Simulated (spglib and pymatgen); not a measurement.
## Sc2Al3Ru in P6₃/mmc

Space group P6₃/mmc (No. 194); a = b = 5.2776 Å, c = 8.5397 Å, α = β = 90.00°, γ = 120.00°

```tsv
atom	site	symmetry	x	y	z
Sc	4f	3m.	0.3333	0.6667	0.0551
Al	6h	mm2	0.3294	0.1647	0.2500
Ru	2a	-3m.	0.0000	0.0000	0.0000
```

In the conventional cell, repeated periodically, the Ru atom at (0.0000, 0.0000, 0.0000) of the first cell is replaced by Y; no atom relaxes.

Which space group has the crystal after this change?

Trigonal, point group -3m (order 12, from 24), Pearson symbol hP12. Sites in one of the equivalent settings:

Space group P-3m1 (No. 164); a = b = 5.278 Å, c = 8.540 Å, α = β = 90.00°, γ = 120.00°

```csv
atom,site,symmetry,x,y,z
Sc,2d,3m.,0.3333,0.6667,0.0551
Sc,2d,3m.,0.3333,0.6667,0.4449
Al,6i,.m.,0.3294,0.1647,0.2500
Ru,1b,-3m.,0.0000,0.0000,0.5000
Y,1a,-3m.,0.0000,0.0000,0.0000
```

Structure: Materials Project mp-10911, relaxed with DFT. By spglib and pymatgen, symprec 0.01 Å.
